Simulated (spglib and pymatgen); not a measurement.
Ta5Ge3: a form to analyse

A powder of Ta₅Ge₃ is tetragonal.

Simulated powder pattern, Cu Kα, λ = 1.54184 Å (kinematic, ideal powder, no thermal factors, no anomalous dispersion; the 18 strongest lines at most, above 1 %, up to 2θ = 90°):

```json
[
 {"2θ (°)": "26.20", "I/Imax (%)": "14"},
 {"2θ (°)": "27.90", "I/Imax (%)": "13"},
 {"2θ (°)": "34.76", "I/Imax (%)": "24"},
 {"2θ (°)": "35.51", "I/Imax (%)": "15"},
 {"2θ (°)": "36.46", "I/Imax (%)": "61"},
 {"2θ (°)": "39.19", "I/Imax (%)": "38"},
 {"2θ (°)": "39.86", "I/Imax (%)": "55"},
 {"2θ (°)": "40.73", "I/Imax (%)": "100"},
 {"2θ (°)": "43.23", "I/Imax (%)": "54"},
 {"2θ (°)": "63.42", "I/Imax (%)": "13"},
 {"2θ (°)": "64.38", "I/Imax (%)": "14"},
 {"2θ (°)": "64.76", "I/Imax (%)": "10"},
 {"2θ (°)": "65.23", "I/Imax (%)": "16"},
 {"2θ (°)": "66.22", "I/Imax (%)": "17"},
 {"2θ (°)": "66.36", "I/Imax (%)": "24"},
 {"2θ (°)": "77.45", "I/Imax (%)": "15"},
 {"2θ (°)": "83.86", "I/Imax (%)": "12"},
 {"2θ (°)": "86.92", "I/Imax (%)": "12"}
]
```

Problem. Assign Miller indices and find the cell.

Solution. Centring I, a = 10.1133 Å, b = 10.1133 Å, c = 5.1618 Å, α = 90.00°, β = 90.00°, γ = 90.00°. Lines: 26.20° (211), 27.90° (310), 34.76° (002), 35.51° (400), 36.46° (321), 39.19° (202), 39.86° (420), 40.73° (411), 43.23° (222), 63.42° (323), 64.38° (631), 64.76° (532), 65.23° (710)+(550), 66.22° (602), 66.36° (413), 77.45° (642), 83.86° (831), 86.92° (424). The structure behind the pattern has space group I4/mcm (No. 140); the lines alone need not fix it.

Structure: Materials Project mp-17615, relaxed with DFT. Analysis: spglib and pymatgen, 0.01 Å.
